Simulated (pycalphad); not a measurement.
An equivalent pycalphad script:

```python
from pycalphad import Database, equilibrium, calculate, variables as v
import numpy as np
db = Database('COST507.tdb')
comps = ['AL', 'ZR', 'VA']
phases = ['AL2ZR', 'AL2ZR3', 'AL3ZR', 'AL3ZR2', 'AL3ZR5', 'AL4ZR5', 'ALZR', 'ALZR2', 'ALZR3', 'BCC_A2', 'FCC_A1', 'HCP_A3', 'LIQUID', 'OMEGA']
eq = equilibrium(db, comps, phases, {v.X('ZR'): 0.01, v.T: np.arange(1850, 499, -40), v.P: 101325, v.N: 1}, output=['HM', 'SM'])
```

Source of the numbers: pycalphad with the COST 507 light-alloy database (1999); pressure 1 atm. The data set is of 1999 and partly superseded. Phase fractions are per mole of atoms. Kinetics are ignored, which matters at the lower temperatures.

Results at three of the temperatures:

```
T = 1410.00 K, P = 101325 Pa, N = 1 mol of atoms
G = -76560 J/mol, H = 42876 J/mol, S = 84.71 J/(mol K)  (SER reference)
chemical potentials (J/mol): Al -75344, Zr -196968
phase             fraction      x(Al)      x(Zr)
LIQUID              1.0000     0.9900     0.0100
```

```
T = 1250.00 K, P = 101325 Pa, N = 1 mol of atoms
G = -63322 J/mol, H = 37370 J/mol, S = 80.55 J/(mol K)  (SER reference)
chemical potentials (J/mol): Al -62059, Zr -188370
phase             fraction      x(Al)      x(Zr)
LIQUID              0.9821     0.9944     0.0056
AL3ZR               0.0179     0.7500     0.2500
```

```
T = 1210.00 K, P = 101325 Pa, N = 1 mol of atoms
G = -60123 J/mol, H = 35962 J/mol, S = 79.41 J/(mol K)  (SER reference)
chemical potentials (J/mol): Al -58834, Zr -187681
phase             fraction      x(Al)      x(Zr)
LIQUID              0.9763     0.9958     0.0042
AL3ZR               0.0237     0.7500     0.2500
```

Changes of the phase set, refined by bisection:

```tsv
T (K)	phases above	phases below
1334.0	LIQUID	AL3ZR + LIQUID
933.9	AL3ZR + LIQUID	AL3ZR + FCC_A1
```

Database names, with the compositions (at.%) that they take in these runs: AL3ZR: Al 75 Zr 25. FCC_A1 is fcc.
